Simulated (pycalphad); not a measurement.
CALPHAD calculation (pycalphad, COST 507 light-alloy database (1999)), 1 atm. The data set is of 1999 and partly superseded.

**Al-35.9Cu (at.%): equilibrium cooling sequence**

```csv
T (K),phases above,phases below
918.3,LIQUID,ALCU_EPSILON + LIQUID
898.1,ALCU_EPSILON + LIQUID,ALCU_ETA + LIQUID
869.0,ALCU_ETA + LIQUID,ALCU_ETA + ALCU_THETA
```

Changes were sought between steps of 75 K, so a narrower field can be missed.

Database names, with the compositions (at.%) that they take in these runs: ALCU_THETA: Al 67 Cu 33; ALCU_ETA: Cu 50 Al 49.
